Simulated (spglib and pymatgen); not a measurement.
## Na₃VSO₃ in R3c

Space group R3c, hexagonal axes (No. 161); a = b = 8.6648 Å, c = 12.3765 Å, α = β = 90.00°, γ = 120.00°

| atom | site | symmetry | x | y | z |
|---|---|---|---|---|---|
| Na | 18b | 1 | 0.3612 | 0.0260 | 0.2326 |
| V | 6a | 3. | 0.0000 | 0.0000 | 0.1816 |
| S | 6a | 3. | 0.0000 | 0.0000 | 0.4999 |
| O | 18b | 1 | 0.1911 | 0.1877 | 0.2250 |

### Question
Do the factor-group analysis of the Γ-point phonons.

### Answer
Point group 3m, 16 atoms in the primitive cell, 48 modes. Γ = 8A1 + 8A2 + 16E. Acoustic: A1 + E. IR active: 7A1 + 15E. Raman active: 7A1 + 15E. Silent: 8A2. (Labels as in phonopy's character tables, standard setting.)

Structure: Materials Project mp-559500, relaxed with DFT. (spglib and pymatgen; tolerance 0.01 Å.)
